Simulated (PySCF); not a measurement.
Gas-phase reaction: 3 Br2 + 2 SiH4 = 2 SiHBr3 + 3 H2

Energies from PySCF (xtb for GFN2), thermal terms from the rigid-rotor harmonic-oscillator model, ideal gas at 1 bar. The comparison is the NASA 1993 polynomial table, which mixes measured and estimated data. † marks an energy on the PBE0/def2-TZVP geometry and frequencies; other levels use their own. CCSD(T) freezes the core. All species are closed-shell singlets. B3LYP is the form with VWN-RPA correlation. Br: all electrons, no relativistic terms. CCSD(T) isn't extrapolated to the basis-set limit. The table's entry may be an old estimate for SiHBr3 (not checked at source).

```tsv
level	ΔH°(298 K), kJ
table	-767.2
B3LYP/def2-TZVP†	?
CCSD(T)/def2-SVP†	?
CCSD(T)/def2-TZVPP†	?
GFN2-xTB	-365.7
M06-2X/def2-TZVP†	-779.7
PBE/def2-TZVP†	-717.0
PBE0/def2-SVP†	-724.2
LDA/def2-TZVP†	?
```

Task: Fill in the missing entries.

Result: 
- B3LYP/def2-TZVP†, ΔH°(298 K), kJ: -687.5
- CCSD(T)/def2-SVP†, ΔH°(298 K), kJ: -714.4
- CCSD(T)/def2-TZVPP†, ΔH°(298 K), kJ: -762.2
- LDA/def2-TZVP†, ΔH°(298 K), kJ: -754.5
